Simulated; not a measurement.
The structure below was handed to an optimiser as a first guess. [Al(Me)2(NH3)]+ (intended: bonds 2 Al–C, 1 Al–N, 6 C–H, 3 H–N), positions of Al1 and C6 exchanged.

```xyz
13

Al    -1.4516     0.5672     1.4268
C      1.4872     1.0650    -1.0017
H      2.4023     0.4772    -0.8536
H      1.7416     2.1089    -0.7874
H      1.2460     1.0154    -2.0726
C      0.0071     0.4275     0.1193
H     -2.1406    -0.2871     1.3745
H     -2.0502     1.4716     1.2794
H     -1.0755     0.6158     2.4574
N     -0.0311    -1.5830    -0.4067
H     -0.6699    -1.7544    -1.1870
H     -0.3472    -2.1872     0.3567
H      0.8818    -1.9370    -0.7050
```
Charge +1, spin multiplicity 1.

Q: Does this structure survive relaxation with PBE0/def2-TZVP, restricted, and what comes out?

A: After 32 energy evaluations the energy has fallen by 419.7 kcal/mol and it rearranges. Against the start: No longer counted as bonds: Al1–H9 (1.10 → 2.59 Å). Newly counted as bonds: C2–C6 (1.96 → 1.52 Å), C6–H9 (2.58 → 1.10 Å), C6–N10 (2.08 → 1.52 Å). The end point (C1): minimum.

Final geometry:
```xyz
13

Al    -1.6516     0.7260     0.7767
C      0.9484     0.8620    -0.6542
H      1.9695     0.5057    -0.8300
H      1.0304     1.8877    -0.2899
H      0.4345     0.9041    -1.6197
C      0.2022     0.0196     0.3695
H     -2.7761    -0.3434     0.4739
H     -1.7310     2.2007     1.2994
H      0.7815    -0.0070     1.2988
N      0.2001    -1.4216    -0.1115
H     -0.3309    -1.5192    -0.9792
H     -0.2253    -2.0543     0.5677
H      1.1482    -1.7604    -0.3014
```

Another start of this set ends 53.8 kcal/mol lower at this level (the intended structure, bonds 2 Al–C, 1 Al–N, 6 C–H, 3 H–N; Cs). Bonds are judged by distance (1.2 times the sum of covalent radii, 1.32 for bridging hydrogen, 1.5 where pieces are held stiffly; atoms across a flat four-ring of two O, N, S or halogen bridges, and doubly bridged s-block atoms, are not joined).
